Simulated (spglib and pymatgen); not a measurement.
CaMnP2O7 in P-1

Space group P-1 (No. 2); a = 6.6355 Å, b = 6.6674 Å, c = 6.8194 Å, α = 66.26°, β = 86.18°, γ = 82.37°

```
atom  site  symmetry       x       y       z
----  ----  --------  ------  ------  ------
Ca      2i         1  0.8579  0.2744  0.1697
Mn      2i         1  0.3495  0.8967  0.2328
P       2i         1  0.1458  0.2285  0.7483
P       2i         1  0.3692  0.3596  0.3280
O       2i         1  0.2267  0.3907  0.5208
O       2i         1  0.0191  0.8973  0.2844
O       2i         1  0.5820  0.2592  0.4229
O       2i         1  0.3693  0.5965  0.1596
O       2i         1  0.0695  0.3812  0.8595
O       2i         1  0.3256  0.0528  0.8619
O       2i         1  0.2660  0.2091  0.2576
```

List all atoms of the conventional cell.

22 atoms, in fractional coordinates:

```json
[
 {"atom": "Ca", "x": "0.1421", "y": "0.7256", "z": "0.8303"},
 {"atom": "Ca", "x": "0.8579", "y": "0.2744", "z": "0.1697"},
 {"atom": "Mn", "x": "0.3495", "y": "0.8967", "z": "0.2328"},
 {"atom": "Mn", "x": "0.6505", "y": "0.1033", "z": "0.7672"},
 {"atom": "P", "x": "0.1458", "y": "0.2285", "z": "0.7483"},
 {"atom": "P", "x": "0.8542", "y": "0.7715", "z": "0.2517"},
 {"atom": "P", "x": "0.3692", "y": "0.3596", "z": "0.3280"},
 {"atom": "P", "x": "0.6308", "y": "0.6404", "z": "0.6720"},
 {"atom": "O", "x": "0.2267", "y": "0.3907", "z": "0.5208"},
 {"atom": "O", "x": "0.7733", "y": "0.6093", "z": "0.4792"},
 {"atom": "O", "x": "0.0191", "y": "0.8973", "z": "0.2844"},
 {"atom": "O", "x": "0.9809", "y": "0.1027", "z": "0.7156"},
 {"atom": "O", "x": "0.4180", "y": "0.7408", "z": "0.5771"},
 {"atom": "O", "x": "0.5820", "y": "0.2592", "z": "0.4229"},
 {"atom": "O", "x": "0.3693", "y": "0.5965", "z": "0.1596"},
 {"atom": "O", "x": "0.6307", "y": "0.4035", "z": "0.8404"},
 {"atom": "O", "x": "0.0695", "y": "0.3812", "z": "0.8595"},
 {"atom": "O", "x": "0.9305", "y": "0.6188", "z": "0.1405"},
 {"atom": "O", "x": "0.3256", "y": "0.0528", "z": "0.8619"},
 {"atom": "O", "x": "0.6744", "y": "0.9472", "z": "0.1381"},
 {"atom": "O", "x": "0.2660", "y": "0.2091", "z": "0.2576"},
 {"atom": "O", "x": "0.7340", "y": "0.7909", "z": "0.7424"}
]
```

The structure is the DFT-relaxed one (GGA, GGA+U or r2SCAN) of Materials Project entry mp-18743. Analysis: spglib and pymatgen, 0.01 Å.
